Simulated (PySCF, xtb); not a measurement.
C3H8ClFSi, SMILES C[Si@H](F)CCCl.

xtb with GFN2-xTB at its own geometry gives an orbital gap of 6.16 eV and a dipole moment of 3.74 D.

Coordinates come from a ωB97X-D3(BJ)/def2-SVP optimisation. The structure was generated by enumeration; whether it is a known compound was not checked. The values are those of a single conformer.

Q: What does CAM-B3LYP/def2-TZVP (PySCF) give? (An estimate is asked for; the answer gives what the named calculation found.)

A: gap 11.29 eV (levels -9.72 and 1.57 eV), dipole 3.59 D.
